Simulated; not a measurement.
An input for the program (Ga2S3 (Cc)):

```yaml
crystal:
  lattice:
    - [5.5535, -3.1975, 0.0]
    - [5.5535, 3.1975, 0.0]
    - [-3.6339226554, 0.0, 6.0074160114]
  atoms:
    - { symbol: Ga, position: [0.63979, 0.44447, 0.12512] }
    - { symbol: Ga, position: [0.44447, 0.63979, 0.62512] }
    - { symbol: Ga, position: [0.2682, 0.13232, 0.11559] }
    - { symbol: Ga, position: [0.13232, 0.2682, 0.61559] }
    - { symbol: S, position: [0.9089, 0.0811, 0.9838] }
    - { symbol: S, position: [0.0811, 0.9089, 0.4838] }
    - { symbol: S, position: [0.4303, 0.2453, 0.4999] }
    - { symbol: S, position: [0.2453, 0.4303, 0.9999] }
    - { symbol: S, position: [0.5901, 0.7581, 0.0084] }
    - { symbol: S, position: [0.7581, 0.5901, 0.5084] }
kpoints:
  mp_grid: { grid: [4, 4, 4] }
hamiltonian:
  xc: lda
  pseudopotentials: { kind: paw, paw: { folder: soft_1 }, xc_functional: pbe }
scf:
  occupations: { method: fixed }
gw:
  n_empty_bands: 346
  ecut_chi: 150
  qp_bands: [v1, c1]
  qp_kpoints: []
  bse:
    transition_bands: [v15, c7]
    qp_source: scissors
    spin: singlet
    broadening: 0.15
    e_max: 9
    de: 0.1
    n_excitons: 12
    scissors: 1.376
```

```sh
dft run input.yaml --threads 3 --pin off --max-ram 92160MiB --backend cuda --events-out ev --progress --plain --runs-dir out --devices 1 --max-vram 13GiB
```

**Question.** Estimate wall time and host memory on 1 × NVIDIA H100 80GB HBM3 (shared by 6 runs) with 3 threads of AMD EPYC 7R13 (Zen 3), shared host.

It took 75 s; on shared hardware allow 38 s to 2.5 min. Peak host memory was 3.8 GiB. The sizes that set the cost: 4167 plane waves a state, 24 irreducible k points, 390 bands summed, 895 plane waves in the screening, 6812 rows in the electron-hole matrix and 10 SCF cycles.

The kernel grows as the square of the matrix size, and full diagonalisation as its cube.

[Paths, hosts, dates, memory and timing lines, banners, echoed tables and standing remarks are left out of the program output.]

[Logs are printed without paths, hosts, clocks, repeated set-up lines and the standing remarks that a program may print on its own settings, such as how far it seeks lower states.]

[Runs of the session that timed out or met a known fault of the program may be left out.]

[Cells called generated may have been cut or substituted from an entry of the Crystallography Open Database or the Materials Project.]

[Hosts, paths, dates, database ids (printed as entryN), source tags and the programs' standing remarks are cut or masked in the printed files.]
